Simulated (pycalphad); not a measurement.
Computed with pycalphad from the COST 507 light-alloy database (1999), at 1 atm. The data set is of 1999 and partly superseded.

**Sn-20.85Zn (at.%): equilibrium cooling sequence**

```
T (K)       phases above         phases below
-----  -----------------  -------------------
511.0             liquid    hcp (Zn) + liquid
471.7  hcp (Zn) + liquid  bct (Sn) + hcp (Zn)
```

Changes were sought between steps of 25 K, so a narrower field can be missed.
